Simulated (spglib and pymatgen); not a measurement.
Space group I4/mmm (No. 139); a = 4.1415 Å, b = 4.1415 Å, c = 10.7180 Å, α = 90.00°, β = 90.00°, γ = 90.00°

```tsv
atom	site	symmetry	x	y	z
Tb	2a	4/mmm	0.0000	0.0000	0.0000
Si	4e	4mm	0.0000	0.0000	0.3935
Ag	4d	-4m2	0.0000	0.5000	0.2500
```

Problem. Generate every atomic position in the conventional cell.

Solution. 10 atoms, in fractional coordinates:

```tsv
atom	x	y	z
Tb	0.0000	0.0000	0.0000
Tb	0.5000	0.5000	0.5000
Si	0.0000	0.0000	0.3935
Si	0.0000	0.0000	0.6065
Si	0.5000	0.5000	0.1065
Si	0.5000	0.5000	0.8935
Ag	0.0000	0.5000	0.2500
Ag	0.0000	0.5000	0.7500
Ag	0.5000	0.0000	0.2500
Ag	0.5000	0.0000	0.7500
```

The structure is the DFT-relaxed one (GGA, GGA+U or r2SCAN) of Materials Project entry mp-4614. (spglib and pymatgen; tolerance 0.01 Å.)
